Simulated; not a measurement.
# W(110) / 1 layer Ta(110) / W(110): resistance against film thickness, part 3 of 3

Aim: what a thin film of another metal adds to the resistance, first W(110) / 1 layer Ta(110) / W(110).

unnamed code; plane-wave DFT, PBE, PAW files; ballistic transport by layer matching (Landauer), zero bias; PAW set soft_1.

So far. Step 8 (With 7 layers, k-mesh 14×14×1, film layers 7): The conductance of the junction is 4.2e14 S/m², 0.90 % under the 4.2e14 S/m² of the last finished run, within the error estimates, leads' steps apart, of 14 and 11 %.

## Step 9: With 8 layers, k-mesh 14×14×1, film layers 8

The stack now holds 8 film layers; the k-mesh follows the cell, and the energies span -0.27 to 0.27 eV.

System of this step: W(110) / 8 layers Ta(110) / W(110). The cell holds 16 atoms: 8 W and 8 Ta. Cell: a = 2.741 Å, b = 2.741 Å, c = 38.247 Å, α = 90.0°, β = 90.0°, γ = 109.5°. It derives from W and Ta. Regions: lead, 8 atoms (8 W); films, 8 atoms (8 Ta). The structure is stacked along c, and the current runs across the ab planes.

Input file input.yaml:

```yaml
crystal:
  lattice:
    - [1.5824, -2.2378515411, 0.0]
    - [1.5824, 2.2378515411, 0.0]
    - [0.0, 0.0, 38.2467304301]
  atoms:
    - { symbol: W, position: [0.0, 0.0, 0.029255462] }
    - { symbol: W, position: [0.5, 0.5, 0.0877663861] }
    - { symbol: W, position: [0.0, 0.0, 0.1462773102] }
    - { symbol: W, position: [0.5, 0.5, 0.2047882343] }
    - { symbol: Ta, position: [0.0, 0.0, 0.2672882343] }
    - { symbol: Ta, position: [0.5, 0.5, 0.3337773102] }
    - { symbol: Ta, position: [0.0, 0.0, 0.4002663861] }
    - { symbol: Ta, position: [0.5, 0.5, 0.466755462] }
    - { symbol: Ta, position: [0.0, 0.0, 0.533244538] }
    - { symbol: Ta, position: [0.5, 0.5, 0.5997336139] }
    - { symbol: Ta, position: [0.0, 0.0, 0.6662226898] }
    - { symbol: Ta, position: [0.5, 0.5, 0.7327117657] }
    - { symbol: W, position: [0.0, 0.0, 0.7952117657] }
    - { symbol: W, position: [0.5, 0.5, 0.8537226898] }
    - { symbol: W, position: [0.0, 0.0, 0.9122336139] }
    - { symbol: W, position: [0.5, 0.5, 0.970744538] }
kpoints:
  mp_grid: { grid: [14, 14, 1] }
hamiltonian:
  xc: pbe
  pseudopotentials: { kind: paw, paw: { folder: soft_1 } }
scf:
  occupations: { method: fermi_dirac, width: 0.1 }
output:
  transmission:
    leads: [[0, 1]]
    kmesh: [28, 28]
    e_range: [-0.27, 0.27]
    de: 0.036
  write_potential: true
  write_density: true
  volumetric_format: npy
```

Run with:

```
$ dft run input.yaml --threads 4 --pin off --max-ram 15360MiB --backend cpu --events-out ev --progress --plain --runs-dir out
```

Numbers of over 12 decimals in the logs are rounded to 6 here.

Log:

```text
[...]
Crystal: 16 atoms, lattice volume = 270.877 Å³
Basis set: ecut = 420 eV, 5369 PW (Γ)
Bands: 130, of which v1, the nominal top of the filled ones, is band 108 counted from 1 (107 counted from 0)
Symmetry: 8 space group operations
[...]
k-points: 57 of 196
[...]
--- Transmission ---
  basis      : 63 plane waves across, 58 finite elements along
  points     : 211, standing for a mesh of 28 x 28
[...]
filled         : 0.9 meV under the level at which it is neutral
    channels       : 8.520408e-1 a spin
[...]
slowest decay  : 0.0097 /Å at (0.4643, 0.2143)
  junction   : crystal 0 to crystal 0, 0.70 to 36.71 Å
    transmission   : 3.776606e-1 a spin
[...]
resistance     : 1.2976e-3 Ω µm² beyond half of each lead's own
[key lines of the parts left out:]
SCF converged after 11 iterations
Free energy (F): -162552.967085 eV
Fermi energy:    20.320569 eV
```

Elapsed: 3.1 min, on 4 threads of Arm Neoverse V1, shared host; peak memory 1.8 GiB.

Numbers from this step:

```
free energy                                                                : -162552.9671 eV
energy at zero smearing                                                    : -162552.7540 eV
Fermi energy                                                               : 20.32 eV
step of the lead's potential                                               : 24.7 meV
estimated errors of the lead's conductance                                 : 0, 8.4, 0.1 % (band edges, k-mesh, distance from neutral)
lead conductance per cell                                                  : 0.8382 G₀
conductance of the junction                                                : 4.19e14 S/m²
junction conductance per cell                                              : 0.3828 G₀
estimated errors of the junction's conductance                             : 0.5, 0.2, 11.5, 23.8, 0 % (energy step, band edges, k-mesh, leads' steps, distance from neutral)
area resistance that the stack adds (contact term taken off, spin by spin) : 1.298 fΩ m²
```

Per spin. Transmission, zone mean against energy, zero at the Fermi level:

| energy (eV) | transmission, zone mean |
| --- | --- |
| -0.270 | 0.315 |
| -0.234 | 0.324 |
| -0.198 | 0.333 |
| -0.162 | 0.336 |
| -0.126 | 0.352 |
| -0.090 | 0.378 |
| -0.054 | 0.388 |
| -0.018 | 0.385 |
| 0.018 | 0.378 |
| 0.054 | 0.389 |
| 0.090 | 0.380 |
| 0.126 | 0.374 |
| 0.162 | 0.363 |
| 0.198 | 0.344 |
| 0.234 | 0.339 |
| 0.270 | 0.351 |

The conductance of the junction is 4.2e14 S/m², 0.87 % over the 4.2e14 S/m² of the last finished run, within the error estimates, leads' steps apart, of 11 and 12 %. The estimate from the leads' steps, 24 %, is larger still.

## Step 10: With 9 layers, k-mesh 14×14×1, film layers 9

The stack now holds 9 film layers; the k-mesh follows the cell, and the energies span -0.27 to 0.27 eV.

System of this step: W(110) / 9 layers Ta(110) / W(110). The cell holds 18 atoms: 9 W and 9 Ta. Its edges and angles: a = 2.741 Å, b = 2.741 Å, c = 43.028 Å, α = 90.0°, β = 90.0°, γ = 109.5°. It derives from W and Ta. Regions: lead, 9 atoms (9 W); films, 9 atoms (9 Ta). The structure is stacked along c, and the current runs across the ab planes.

input.yaml, the sections that differ from step 9:

```yaml
crystal:
  lattice:
    - [1.5824, -2.2378515411, 0.0]
    - [1.5824, 2.2378515411, 0.0]
    - [0.0, 0.0, 43.0275717339]
  atoms:
    - { symbol: W, position: [0.0, 0.0, 0.0260048552] }
    - { symbol: W, position: [0.5, 0.5, 0.0780145655] }
    - { symbol: W, position: [0.0, 0.0, 0.1300242758] }
    - { symbol: W, position: [0.5, 0.5, 0.1820339861] }
    - { symbol: Ta, position: [0.0, 0.0, 0.2375895416] }
    - { symbol: Ta, position: [0.5, 0.5, 0.2966909424] }
    - { symbol: Ta, position: [0.0, 0.0, 0.3557923432] }
    - { symbol: Ta, position: [0.5, 0.5, 0.414893744] }
    - { symbol: Ta, position: [0.0, 0.0, 0.4739951448] }
    - { symbol: Ta, position: [0.5, 0.5, 0.5330965457] }
    - { symbol: Ta, position: [0.0, 0.0, 0.5921979465] }
    - { symbol: Ta, position: [0.5, 0.5, 0.6512993473] }
    - { symbol: Ta, position: [0.0, 0.0, 0.7104007481] }
    - { symbol: W, position: [0.5, 0.5, 0.7659563036] }
    - { symbol: W, position: [0.0, 0.0, 0.8179660139] }
    - { symbol: W, position: [0.5, 0.5, 0.8699757242] }
    - { symbol: W, position: [0.0, 0.0, 0.9219854345] }
    - { symbol: W, position: [0.5, 0.5, 0.9739951448] }
# kpoints, hamiltonian, scf, output: as in step 9
```

Log:

```text
[...]
Crystal: 18 atoms, lattice volume = 304.736 Å³
Basis set: ecut = 420 eV, 6045 PW (Γ)
Bands: 146, of which v1, the nominal top of the filled ones, is band 122 counted from 1 (121 counted from 0)
Symmetry: 8 space group operations
[...]
k-points: 57 of 196
[...]
--- Transmission ---
  basis      : 63 plane waves across, 66 finite elements along
  points     : 211, standing for a mesh of 28 x 28
[...]
filled         : 2.6 meV under the level at which it is neutral
    channels       : 8.520408e-1 a spin
[...]
slowest decay  : 0.0136 /Å at (0.4643, 0.2143)
  junction   : crystal 0 to crystal 0, -0.70 to 40.09 Å
    transmission   : 3.795082e-1 a spin
[...]
resistance     : 1.3354e-3 Ω µm² beyond half of each lead's own
[key lines of the parts left out:]
SCF converged after 12 iterations
Free energy (F): -182872.055900 eV
Fermi energy:    20.323817 eV
```

It took 3.7 min on 4 threads; peak memory 2.2 GiB.

This step gave:

| Property | Result |
| --- | --- |
| free energy | -182872.0559 eV |
| energy at zero smearing | -182871.8141 eV |
| step of the lead's potential | 6.6 meV |
| ballistic conductance of the lead | 9.15e14 S/m² |
| estimated errors of the lead's conductance | 0, 8.4, 0.2 % (band edges, k-mesh, distance from neutral) |
| lead conductance per cell | 0.8367 G₀ |
| conductance of the junction | 4.12e14 S/m² |
| junction conductance per cell | 0.3765 G₀ |
| estimated errors of the junction's conductance | 0.1, 0, 11.9, 6.3, 0 % (energy step, band edges, k-mesh, leads' steps, distance from neutral) |
| area resistance that the stack adds (contact term taken off, spin by spin) | 1.335 fΩ m² |

Per spin. The transmission, zone mean by energy, zero at the Fermi level:

| energy (eV) | transmission, zone mean |
| --- | --- |
| -0.270 | 0.317 |
| -0.234 | 0.324 |
| -0.198 | 0.321 |
| -0.162 | 0.344 |
| -0.126 | 0.348 |
| -0.090 | 0.357 |
| -0.054 | 0.372 |
| -0.018 | 0.384 |
| 0.018 | 0.380 |
| 0.054 | 0.377 |
| 0.090 | 0.379 |
| 0.126 | 0.375 |
| 0.162 | 0.371 |
| 0.198 | 0.348 |
| 0.234 | 0.338 |
| 0.270 | 0.349 |

The conductance of the junction is 4.1e14 S/m², 1.6 % under the 4.2e14 S/m² of the last finished run, within the error estimates, leads' steps apart, of 12 and 12 %.

## Step 11: With 10 layers, k-mesh 14×14×1, film layers 10

The stack now holds 10 film layers; the k-mesh follows the cell, and the energies span -0.27 to 0.27 eV.

System of this step: W(110) / 10 layers Ta(110) / W(110). The cell holds 18 atoms: 8 W and 10 Ta. Its edges and angles: a = 2.741 Å, b = 2.741 Å, c = 43.333 Å, α = 90.0°, β = 90.0°, γ = 109.5°. It derives from W and Ta. Regions: lead, 8 atoms (8 W); films, 10 atoms (10 Ta). The structure is stacked along c, and the current runs across the ab planes.

input.yaml, the sections that differ from step 10:

```yaml
crystal:
  lattice:
    - [1.5824, -2.2378515411, 0.0]
    - [1.5824, 2.2378515411, 0.0]
    - [0.0, 0.0, 43.3327099554]
  atoms:
    - { symbol: W, position: [0.0, 0.0, 0.0258217354] }
    - { symbol: W, position: [0.5, 0.5, 0.0774652062] }
    - { symbol: W, position: [0.0, 0.0, 0.129108677] }
    - { symbol: W, position: [0.5, 0.5, 0.1807521478] }
    - { symbol: Ta, position: [0.0, 0.0, 0.2359164949] }
    - { symbol: Ta, position: [0.5, 0.5, 0.2946017182] }
    - { symbol: Ta, position: [0.0, 0.0, 0.3532869416] }
    - { symbol: Ta, position: [0.5, 0.5, 0.411972165] }
    - { symbol: Ta, position: [0.0, 0.0, 0.4706573883] }
    - { symbol: Ta, position: [0.5, 0.5, 0.5293426117] }
    - { symbol: Ta, position: [0.0, 0.0, 0.588027835] }
    - { symbol: Ta, position: [0.5, 0.5, 0.6467130584] }
    - { symbol: Ta, position: [0.0, 0.0, 0.7053982818] }
    - { symbol: Ta, position: [0.5, 0.5, 0.7640835051] }
    - { symbol: W, position: [0.0, 0.0, 0.8192478522] }
    - { symbol: W, position: [0.5, 0.5, 0.870891323] }
    - { symbol: W, position: [0.0, 0.0, 0.9225347938] }
    - { symbol: W, position: [0.5, 0.5, 0.9741782646] }
# kpoints, hamiltonian, scf, output: as in step 10
```

Log:

```text
[...]
Crystal: 18 atoms, lattice volume = 306.898 Å³
Basis set: ecut = 420 eV, 6099 PW (Γ)
Bands: 146, of which v1, the nominal top of the filled ones, is band 121 counted from 1 (120 counted from 0)
Symmetry: 8 space group operations
[...]
k-points: 57 of 196
[...]
--- Transmission ---
  basis      : 63 plane waves across, 67 finite elements along
  points     : 211, standing for a mesh of 28 x 28
[...]
filled         : 5.6 meV under the level at which it is neutral
    channels       : 8.367347e-1 a spin
[...]
slowest decay  : 0.0029 /Å at (-0.4643, 0.2143)
  junction   : crystal 0 to crystal 0, 0.70 to 41.79 Å
    transmission   : 3.699712e-1 a spin
[...]
resistance     : 1.3795e-3 Ω µm² beyond half of each lead's own
[key lines of the parts left out:]
SCF converged after 11 iterations
Free energy (F): -182419.297541 eV
Fermi energy:    20.107835 eV
```

It took 3.8 min on 4 threads; peak memory 2.2 GiB.

This step gave:

| Item | Value |
| --- | --- |
| free energy | -182419.2975 eV |
| energy at zero smearing | -182419.0413 eV |
| Fermi energy | 20.11 eV |
| step of the lead's potential | 24.7 meV |
| ballistic conductance of the lead | 9.13e14 S/m² |
| estimated errors of the lead's conductance | 0, 8.4, 0.5 % (band edges, k-mesh, distance from neutral) |
| lead conductance per cell | 0.8345 G₀ |
| conductance of the junction | 4.04e14 S/m² |
| junction conductance per cell | 0.3693 G₀ |
| estimated errors of the junction's conductance | 0.8, 0.3, 11.6, 24.9, 0.1 % (energy step, band edges, k-mesh, leads' steps, distance from neutral) |
| area resistance that the stack adds (contact term taken off, spin by spin) | 1.380 fΩ m² |

Per spin. The transmission, zone mean by energy, zero at the Fermi level:

| energy (eV) | transmission, zone mean |
| --- | --- |
| -0.270 | 0.327 |
| -0.234 | 0.313 |
| -0.198 | 0.331 |
| -0.162 | 0.339 |
| -0.126 | 0.344 |
| -0.090 | 0.366 |
| -0.054 | 0.351 |
| -0.018 | 0.380 |
| 0.018 | 0.370 |
| 0.054 | 0.372 |
| 0.090 | 0.362 |
| 0.126 | 0.359 |
| 0.162 | 0.366 |
| 0.198 | 0.357 |
| 0.234 | 0.361 |
| 0.270 | 0.326 |

The conductance of the junction is 4.0e14 S/m², 1.9 % under the 4.1e14 S/m² of the last finished run, within the error estimates, leads' steps apart, of 12 and 12 %. The estimate from the leads' steps, 25 %, is larger still.

## Step 12: Cost and result by level

Times are for 4 threads of Arm Neoverse V1, shared host. Results by setting:

| no. | film layers | area resistance that the stack adds (contact term taken off, spin by spin) (fΩ m²) | conductance of the junction (S/m²) | time | memory (GiB) |
| --- | --- | --- | --- | --- | --- |
| 1 | 1 | 0.7384 | 5.47e14 | 3.6 min | 1.3 |
| 2 | 2 | 1.093 | 4.57e14 | 1.7 min | 1.3 |
| 3 | 3 | 1.224 | 4.30e14 | 1.8 min | 1.2 |
| 4 | 4 | 1.296 | 4.18e14 | 2 min | 1.2 |
| 5 | 5 | 1.243 | 4.28e14 | 2.5 min | 1.5 |
| 6 | 6 | 1.297 | 4.19e14 | 2.5 min | 1.5 |
| 7 | 7 | 1.319 | 4.15e14 | 3 min | 1.8 |
| 8 | 8 | 1.298 | 4.19e14 | 3.1 min | 1.8 |
| 9 | 9 | 1.335 | 4.12e14 | 3.7 min | 2.2 |
| 10 | 10 | 1.380 | 4.04e14 | 3.8 min | 2.2 |

## Step 13: With 2 layers

A repeat with a changed input, to see how far the result depends on it.

This step: plane-wave DFT, PBE, PAW files; ballistic transport by layer matching (Landauer), zero bias; changed: output.transmission.kmesh = [21, 21]; PAW set soft_1.

System of this step: W(110) / 2 layers Ta(110) / W(110). The cell holds 10 atoms: 8 W and 2 Ta. Cell: a = 2.741 Å, b = 2.741 Å, c = 22.989 Å, α = 90.0°, β = 90.0°, γ = 109.5°. It derives from W and Ta. Regions: lead, 8 atoms (8 W); films, 2 atoms (2 Ta). The structure is stacked along c, and the current runs across the ab planes.

Input file input.yaml:

```yaml
crystal:
  lattice:
    - [1.5824, -2.2378515411, 0.0]
    - [1.5824, 2.2378515411, 0.0]
    - [0.0, 0.0, 22.9887918541]
  atoms:
    - { symbol: W, position: [0.0, 0.0, 0.0486726653] }
    - { symbol: W, position: [0.5, 0.5, 0.1460179958] }
    - { symbol: W, position: [0.0, 0.0, 0.2433633263] }
    - { symbol: W, position: [0.5, 0.5, 0.3407086568] }
    - { symbol: Ta, position: [0.0, 0.0, 0.444690661] }
    - { symbol: Ta, position: [0.5, 0.5, 0.555309339] }
    - { symbol: W, position: [0.0, 0.0, 0.6592913432] }
    - { symbol: W, position: [0.5, 0.5, 0.7566366737] }
    - { symbol: W, position: [0.0, 0.0, 0.8539820042] }
    - { symbol: W, position: [0.5, 0.5, 0.9513273347] }
kpoints:
  mp_grid: { grid: [14, 14, 2] }
hamiltonian:
  xc: pbe
  pseudopotentials: { kind: paw, paw: { folder: soft_1 } }
scf:
  occupations: { method: fermi_dirac, width: 0.1 }
output:
  transmission:
    leads: [[0, 1]]
    kmesh: [21, 21]
    e_range: [-0.27, 0.27]
    de: 0.036
  write_potential: true
  write_density: true
  volumetric_format: npy
```

Log:

```text
[...]
Crystal: 10 atoms, lattice volume = 162.815 Å³
Basis set: ecut = 420 eV, 3239 PW (Γ)
Bands: 83, of which v1, the nominal top of the filled ones, is band 69 counted from 1 (68 counted from 0)
Symmetry: 8 space group operations
[...]
k-points: 114 of 392
[...]
SCF iter   1: F=—  HF=-102985.709042 eV  |F-HF|=—  |Δ(HF+E_count)|=         —  Δρ=1.92e-1  dr2=1.66e3  ethr=3.10e-3  ⟨swp⟩=5.5  Hψ=36334  notcnv=0  defer=7
[...]
SCF iter  13: F=-102953.981553 eV  HF=-102953.981553 eV  |F-HF|=1.03e-8  |Δ(HF+E_count)|=   1.69e-8  Δρ=6.06e-7  dr2=1.06e-8  ethr=7.25e-11  ⟨swp⟩=8.0  Hψ=25202  notcnv=0
SCF 1 converged in 13 iterations: F = -102953.981553 eV  dr2 = 1.06e-8
[...]
transmission: 403 of 3993 steps passed
transmission: 799 of 3993 steps passed
[...]
transmission: 3993 of 3993 steps passed
SCF converged after 13 iterations
Free energy (F): -102953.981553 eV
[...]
Internal energy: -102953.810284 eV  (E = F + TS)
E sigma→0 (E₀):  -102953.895918 eV
Entropy (-TS):   -0.171269 eV (-17.127 meV/atom)
Fermi energy:    21.493096 eV
[...]
--- Band table (eV; the first three rows and the last of 114) ---
  k-point 0: bands = [... 65 lower, 20.6136, 20.9044, 20.9599, 21.0432, 21.2217, 21.3046, 21.5688, 22.1854, ... 10 higher]
  k-point 1: bands = [... 65 lower, 20.6173, 20.6382, 20.8917, 20.9814, 21.2214, 21.6121, 21.8087, 21.9205, ... 10 higher]
  k-point 2: bands = [... 65 lower, 20.6996, 20.7267, 20.8452, 21.0036, 21.1494, 21.3491, 21.7168, 21.7780, ... 10 higher]
  k-point 113: bands = [... 65 lower, 21.8194, 21.8307, 22.3344, 22.3526, 22.4849, 23.4346, 23.5130, 23.7119, ... 10 higher]
--- Transmission ---
  basis      : 63 plane waves across, 33 finite elements along
  points     : 121, standing for a mesh of 21 x 21
[...]
filled         : 31.6 meV under the level at which it is neutral
    channels       : 8.480726e-1 a spin
[...]
slowest decay  : 0.0158 /Å at (0.4762, 0.2381)
  junction   : crystal 0 to crystal 0, 0.70 to 21.45 Å
    transmission   : 4.143321e-1 a spin
    conductance    : 4.5890e14 S/m² at 300 K (4.5945e14 on every other energy)
[...]
resistance     : 1.0655e-3 Ω µm² beyond half of each lead's own
```

The job ended after 85 s (4 threads; peak memory 1.3 GiB; 5.3 min of CPU time).

Residual by cycle:

cycle, log10 residual and a bar from the least value:
```
        1        3.2 ##############################
        2        2.8 #############################
        3        2.0 ###########################
        4        1.6 ##########################
        5        0.3 ######################
        6        0.2 ######################
        8       -1.5 #################
        9       -3.4 ############
       10       -3.8 ###########
       11       -4.3 ##########
       12       -6.2 #####
       13       -8.0
```

The run finished with changed settings (output.transmission.kmesh = [21, 21]); it serves as a test.

The two runs compared:

| quantity | this run | sound run | difference |
| --- | --- | --- | --- |
| ballistic conductance of the lead (S/m²) | 8.979e14 | 9.119e14 | -1.4e13 |
| lead conductance per cell (G₀) | 0.82072 | 0.83357 | -0.0128 |
| conductance of the junction (S/m²) | 4.589e14 | 4.568e14 | 2.2e12 |
| junction conductance per cell (G₀) | 0.41947 | 0.41750 | 0.00197 |
| area resistance that the stack adds (contact term taken off, spin by spin) (fΩ m²) | 1.0655 | 1.0928 | -0.0273 |

## Step 14: Summary of results

```json
{"area resistance, 1 layer": "0.738 fΩ m²", "area resistance, 2 layers": "1.09 fΩ m²", "area resistance, 3 layers": "1.22 fΩ m²", "area resistance, 4 layers": "1.30 fΩ m²", "area resistance, 5 layers": "1.24 fΩ m²", "area resistance, 6 layers": "1.30 fΩ m²", "area resistance, 7 layers": "1.32 fΩ m²", "area resistance, 8 layers": "1.30 fΩ m²", "area resistance, 9 layers": "1.34 fΩ m²", "area resistance, 10 layers": "1.38 fΩ m²"}
```

What this shows: The stack adds 0.74 fΩ m² with 1 layer and 1.4 fΩ m² with 10. From 2 to 10 layers it grows by 26 %, though no single step exceeds the two runs' error estimates together; nothing scatters inside a perfect film, so this is no ohmic growth. Atoms sit on ideal sites and aren't relaxed. Spin-orbit coupling is left out, which matters for Ta and W. A lead's potential steps by up to 26 meV from period to period, which the log calls too much, so longer leads could move the result. The program's error estimates for the conductances, leads' steps apart, run from 8.5 to 14 %. The program's estimate of the error from the leads' steps alone runs to 25 %. Ta(110) is compressed by 4.2 % in plane to fit W(110).

[Logs are printed without paths, hosts, clocks, repeated set-up lines and the standing remarks that a program may print on its own settings, such as how far it seeks lower states.]

[Hosts, paths, dates, database ids (printed as entryN), source tags and the programs' standing remarks are cut or masked in the printed files.]
